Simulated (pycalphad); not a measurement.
## Phase fractions of Al-11.19Zn-6.5Sn (at.%)

Source of the numbers: pycalphad with the COST 507 light-alloy database (1999); pressure 1 atm. The database dates from 1999; later assessments differ in places, in temperatures and in the compounds included. Phase fractions are per mole of atoms.

```
T (K)  liquid    fcc  hcp (Zn)  bct (Sn)
-----  ------  -----  --------  --------
880     1.000      -         -         -
840         …      …         -         -
800     0.282  0.718         -         -
760     0.192  0.808         -         -
720     0.151  0.849         -         -
680         …      …         -         -
640     0.112  0.888         -         -
600     0.102  0.898         -         -
560     0.094  0.906         -         -
520     0.088  0.909     0.003         -
480     0.078  0.877     0.045         -
440         -  0.858     0.077     0.066
400         -  0.845     0.090     0.065
360         -  0.836     0.099     0.065
```

Task: Complete the blanks.

Result: 
- 840, liquid: 0.556
- 840, fcc: 0.444
- 680, liquid: 0.127
- 680, fcc: 0.873
